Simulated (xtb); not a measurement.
GeH4Se2, SMILES [SeH][GeH2][SeH]. All values are semi-empirical tight-binding results from xtb (GFN2-xTB unless named), good for trends rather than for accurate numbers. Geometry: GFN2-xTB. The structure was generated by enumeration, and PubChem lists no compound with its InChIKey, so it may never have been made. One conformer was computed; it need not be the lowest.

For metal compounds this method's bond lengths and energies can be far off.

| Item | Value |
|---|---|
| orbital gap | 3.73 eV |
| zero-point energy | 17.4 kcal/mol |
| G − E(el) at 298.15 K (modified RRHO) | -3.8 kcal/mol |
